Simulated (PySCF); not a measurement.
C3H7BO2, SMILES B(C)(C(O)=O)C. Heavy atoms are numbered as in [CH3:1][B:2]([CH3:3])[C:4](=[O:5])[OH:6]. Hydrogens are named by the atom that carries them.

Coordinates come from a B3LYP-D3(BJ)/def2-SVP optimisation. The values are those of a single conformer.

All values below come from PBE0/pcSseg-1 in PySCF.

GIAO shieldings, no solvent; atoms alike by connectivity are averaged. δ = σ(ref) − σ: ¹³C against TMS (σ = 186.3 ppm); ¹¹B against BF3 (σ = 88.8 ppm); ¹⁷O against H2O (σ = 334.2 ppm); ¹H against TMS (σ = 31.56 ppm), references at their B3LYP-D3(BJ)/def2-TZVP geometries, non-relativistic.

| nucleus | atoms | count | δ (ppm) |
|---|---|---|---|
| ¹³C | C4 | 1 | 194.6 |
| ¹³C | C1 (CH3) | 2 | 16.8 |
| ¹¹B | B2 | 1 | 65.0 |
| ¹⁷O | O5 | 1 | 472.2 |
| ¹⁷O | O6 (OH) | 1 | 228.1 |
| ¹H | H on O6 | 1 | 6.28 |
| ¹H | H on C1 | 6 | 1.51 |
